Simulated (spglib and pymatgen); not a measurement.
Space group Imm2 (No. 44); a = 2.7419 Å, b = 8.8175 Å, c = 4.7929 Å, α = 90.00°, β = 90.00°, γ = 90.00°

| atom | site | symmetry | x | y | z |
|---|---|---|---|---|---|
| Re | 2b | mm2 | 0.0000 | 0.5000 | 0.3282 |
| Re | 4d | m.. | 0.0000 | 0.2517 | 0.0017 |
| Ru | 2a | mm2 | 0.0000 | 0.0000 | 0.3350 |

Q: List all atoms of the conventional cell.

A: 8 atoms, in fractional coordinates:

```json
[
 {"atom": "Re", "x": "0.0000", "y": "0.5000", "z": "0.3282"},
 {"atom": "Re", "x": "0.5000", "y": "0.0000", "z": "0.8282"},
 {"atom": "Re", "x": "0.0000", "y": "0.2517", "z": "0.0017"},
 {"atom": "Re", "x": "0.0000", "y": "0.7483", "z": "0.0017"},
 {"atom": "Re", "x": "0.5000", "y": "0.2483", "z": "0.5017"},
 {"atom": "Re", "x": "0.5000", "y": "0.7517", "z": "0.5017"},
 {"atom": "Ru", "x": "0.0000", "y": "0.0000", "z": "0.3350"},
 {"atom": "Ru", "x": "0.5000", "y": "0.5000", "z": "0.8350"}
]
```

Coordinates from mp-974455 of the Materials Project (computed, not measured). Worked out with spglib and pymatgen to 0.01 Å.
